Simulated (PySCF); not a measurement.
Gas-phase reaction: Au2 ⇌ 2 Au

Computed with PySCF (xtb for GFN2) and rigid-rotor harmonic-oscillator thermochemistry at 1 bar. † marks an energy on the PBE0/def2-TZVP geometry and frequencies; other levels use their own. MP2 and CCSD(T) freeze the core. Open shells (unrestricted): Au (multiplicity 2); the rest are closed-shell singlets. GFN2 has no spin-polarisation term. B3LYP is the form with VWN-RPA correlation. Au: scalar-relativistic def2 core potential, no spin-orbit coupling. MP2 isn't extrapolated to the basis-set limit; its ΔH°(298 K) is 210.0 kJ in def2-SVP and 231.5 kJ in def2-TZVPP. CCSD(T) isn't extrapolated to the basis-set limit; its ΔH°(298 K) is 187.5 kJ in def2-SVP and 201.2 kJ in def2-TZVPP. The harmonic model lacks anharmonicity and excited electronic states, which grow with temperature; levels with a mode under 35 cm⁻¹ are left out.

```
level                ΔE electronic, kJ  ΔH°(298 K), kJ  ΔS°(298 K), J/K  ΔG°(2000 K), kJ
-------------------  -----------------  --------------  ---------------  ---------------
B3LYP/def2-TZVP†                   185             186               91               -4
CCSD(T)/def2-TZVPP†                200             201               91               11
GFN2-xTB                           370             371               91              179
HF/def2-TZVP†                       67              68               91             -123
MP2/def2-TZVPP†                    230             232               91               41
PBE/def2-TZVP†                     216             217               91               27
PBE0/def2-TZVP                     192             193               91                2
r2SCAN/def2-TZVP†                  219             220               91               30
ωB97X-V/def2-TZVP†                 182             183               91               -7
```
ΔH° is lowest at HF/def2-TZVP† and highest at GFN2-xTB. No reference value is set beside these.
